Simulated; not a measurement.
# W(110) / 1 layer Ta(110) / W(110): resistance against film thickness, part 2 of 2

Wanted: interface resistance and thickness dependence for W(110) / 1 layer Ta(110) / W(110).

unnamed code; plane-wave DFT, PBE, PAW files; ballistic transport by layer matching (Landauer), zero bias; PAW set soft_1.

So far. Step 5 (With 7 layers, k-mesh 14×14×1, film layers 7): The conductance of the junction is 4.2e14 S/m², 3.1 % under the 4.3e14 S/m² of the last finished run, within the error estimates, leads' steps apart, of 12 and 11 %.

## 6. With 9 layers, k-mesh 14×14×1, film layers 9

The stack now holds 9 film layers; the k-mesh follows the cell, and the energies span -0.27 to 0.27 eV.

System of this step: W(110) / 9 layers Ta(110) / W(110). The cell holds 18 atoms: 9 W and 9 Ta. Its edges and angles: a = 2.741 Å, b = 2.741 Å, c = 43.028 Å, α = 90.0°, β = 90.0°, γ = 109.5°. It derives from W and Ta. Regions: lead, 9 atoms (9 W); films, 9 atoms (9 Ta). The structure is stacked along c, and the current runs across the ab planes.

File input.yaml:

```yaml
crystal:
  lattice:
    - [1.5824, -2.2378515411, 0.0]
    - [1.5824, 2.2378515411, 0.0]
    - [0.0, 0.0, 43.0275717339]
  atoms:
    - { symbol: W, position: [0.0, 0.0, 0.0260048552] }
    - { symbol: W, position: [0.5, 0.5, 0.0780145655] }
    - { symbol: W, position: [0.0, 0.0, 0.1300242758] }
    - { symbol: W, position: [0.5, 0.5, 0.1820339861] }
    - { symbol: Ta, position: [0.0, 0.0, 0.2375895416] }
    - { symbol: Ta, position: [0.5, 0.5, 0.2966909424] }
    - { symbol: Ta, position: [0.0, 0.0, 0.3557923432] }
    - { symbol: Ta, position: [0.5, 0.5, 0.414893744] }
    - { symbol: Ta, position: [0.0, 0.0, 0.4739951448] }
    - { symbol: Ta, position: [0.5, 0.5, 0.5330965457] }
    - { symbol: Ta, position: [0.0, 0.0, 0.5921979465] }
    - { symbol: Ta, position: [0.5, 0.5, 0.6512993473] }
    - { symbol: Ta, position: [0.0, 0.0, 0.7104007481] }
    - { symbol: W, position: [0.5, 0.5, 0.7659563036] }
    - { symbol: W, position: [0.0, 0.0, 0.8179660139] }
    - { symbol: W, position: [0.5, 0.5, 0.8699757242] }
    - { symbol: W, position: [0.0, 0.0, 0.9219854345] }
    - { symbol: W, position: [0.5, 0.5, 0.9739951448] }
kpoints:
  mp_grid: { grid: [14, 14, 1] }
hamiltonian:
  xc: pbe
  pseudopotentials: { kind: paw, paw: { folder: soft_1 } }
scf:
  occupations: { method: fermi_dirac, width: 0.1 }
output:
  transmission:
    leads: [[0, 1]]
    kmesh: [28, 28]
    e_range: [-0.27, 0.27]
    de: 0.036
  write_potential: true
  write_density: true
  volumetric_format: npy
```

Run with:

```sh
dft run input.yaml --threads 4 --pin off --max-ram 15360MiB --backend cpu --events-out ev --progress --plain --runs-dir out
```

Run time: 3.1 min. Hardware: 4 threads of Intel Xeon Platinum 8259CL at 2.50GHz (Skylake/Cascade Lake), shared host; peak memory 2.3 GiB; 11 min of CPU time.

Numbers from this step:

* free energy: -182872.0559 eV
* energy at zero smearing: -182871.8141 eV
* Fermi energy: 20.32 eV
* step of the lead's potential: 6.6 meV
* ballistic conductance of the lead: 9.15e14 S/m²
* estimated errors of the lead's conductance: 0, 8.4, 0.2 % (band edges, k-mesh, distance from neutral)
* lead conductance per cell: 0.8367 G₀
* conductance of the junction: 4.12e14 S/m²
* junction conductance per cell: 0.3765 G₀
* estimated errors of the junction's conductance: 0.1, 0, 11.9, 6.3, 0 % (energy step, band edges, k-mesh, leads' steps, distance from neutral)
* area resistance that the stack adds (contact term taken off, spin by spin): 1.335 fΩ m²

Per spin. Table of transmission, zone mean by energy, zero at the Fermi level:

```tsv
energy (eV)	transmission, zone mean
-0.270	0.317
-0.234	0.324
-0.198	0.321
-0.162	0.344
-0.126	0.348
-0.090	0.357
-0.054	0.372
-0.018	0.384
0.018	0.380
0.054	0.377
0.090	0.379
0.126	0.375
0.162	0.371
0.198	0.348
0.234	0.338
0.270	0.349
```

The conductance of the junction is 4.1e14 S/m², 0.78 % under the 4.2e14 S/m² of the last finished run, within the error estimates, leads' steps apart, of 11 and 12 %.

## 7. All levels side by side

Times are for 4 threads of Intel Xeon Platinum 8259CL at 2.50GHz (Skylake/Cascade Lake), shared host. Results by setting:

```tsv
no.	film layers	area resistance that the stack adds (contact term taken off, spin by spin) (fΩ m²)	conductance of the junction (S/m²)	time	memory (GiB)
1	1	0.7384	5.47e14	3.7 min	1.3
2	3	1.224	4.30e14	2.3 min	1.2
3	5	1.243	4.28e14	2.5 min	1.5
4	7	1.319	4.15e14	2.5 min	1.9
5	9	1.335	4.12e14	3.1 min	2.3
```

## 8. With 3 layers

A repeat with a deliberate mistake in the input, to see how the program answers it.

This step: plane-wave DFT, PBE, PAW files; ballistic transport by layer matching (Landauer), zero bias; changed: output.transmission.leads = [[0, 15]], scf.max_iter = 100.

System of this step: W(110) / 3 layers Ta(110) / W(110). The cell holds 12 atoms: 9 W and 3 Ta. Cell: a = 2.741 Å, b = 2.741 Å, c = 27.770 Å, α = 90.0°, β = 90.0°, γ = 109.5°. It derives from W and Ta. Regions: lead, 9 atoms (9 W); films, 3 atoms (3 Ta). The structure is stacked along c, and the current runs across the ab planes.

File input.yaml:

```yaml
crystal:
  lattice:
    - [1.5824, -2.2378515411, 0.0]
    - [1.5824, 2.2378515411, 0.0]
    - [0.0, 0.0, 27.7696331579]
  atoms:
    - { symbol: W, position: [0.0, 0.0, 0.0402931419] }
    - { symbol: W, position: [0.5, 0.5, 0.1208794258] }
    - { symbol: W, position: [0.0, 0.0, 0.2014657097] }
    - { symbol: W, position: [0.5, 0.5, 0.2820519936] }
    - { symbol: Ta, position: [0.0, 0.0, 0.3681323764] }
    - { symbol: Ta, position: [0.5, 0.5, 0.4597068581] }
    - { symbol: Ta, position: [0.0, 0.0, 0.5512813397] }
    - { symbol: W, position: [0.5, 0.5, 0.6373617225] }
    - { symbol: W, position: [0.0, 0.0, 0.7179480064] }
    - { symbol: W, position: [0.5, 0.5, 0.7985342903] }
    - { symbol: W, position: [0.0, 0.0, 0.8791205742] }
    - { symbol: W, position: [0.5, 0.5, 0.9597068581] }
kpoints:
  mp_grid: { grid: [14, 14, 1] }
hamiltonian:
  xc: pbe
  pseudopotentials: { kind: paw, paw: { folder: soft_1 } }
scf:
  occupations: { method: fermi_dirac, width: 0.1 }
  max_iter: 100
output:
  transmission:
    leads: [[0, 15]]
    kmesh: [28, 28]
    e_range: [-0.27, 0.27]
    de: 0.036
  write_potential: true
  write_density: true
  volumetric_format: npy
```

Run time: 0.09 s. Hardware: 4 threads; peak memory 0.12 GiB.

The run ended with an error.

The program's message: “Error: inconsistent input (output.transmission.leads, crystal): the lead [0, 15] names a site that the cell does not have: it has 12, counted from 0.”

The change that led to it: output.transmission.leads = [[0, 15]].

## 9. Outcome

```json
{"area resistance, 1 layer": "0.738 fΩ m²", "area resistance, 3 layers": "1.22 fΩ m²", "area resistance, 5 layers": "1.24 fΩ m²", "area resistance, 7 layers": "1.32 fΩ m²", "area resistance, 9 layers": "1.34 fΩ m²"}
```

What this shows: The stack adds 0.74 fΩ m² with 1 layer and 1.3 fΩ m² with 9. From 3 layers on no step exceeds the two runs' error estimates together, as expected where only the two interfaces scatter; half the mean, 0.64 fΩ m², is a rough coherent figure for one interface. Atoms sit on ideal sites and aren't relaxed. Spin-orbit coupling is left out, which matters for Ta and W. The program's error estimates for the conductances, leads' steps apart, run from 8.5 to 12 %. Ta(110) is compressed by 4.2 % in plane to fit W(110).

[Logs are printed without paths, hosts, clocks, repeated set-up lines and the standing remarks that a program may print on its own settings, such as how far it seeks lower states.]

[Hosts, paths, dates, database ids (printed as entryN), source tags and the programs' standing remarks are cut or masked in the printed files.]
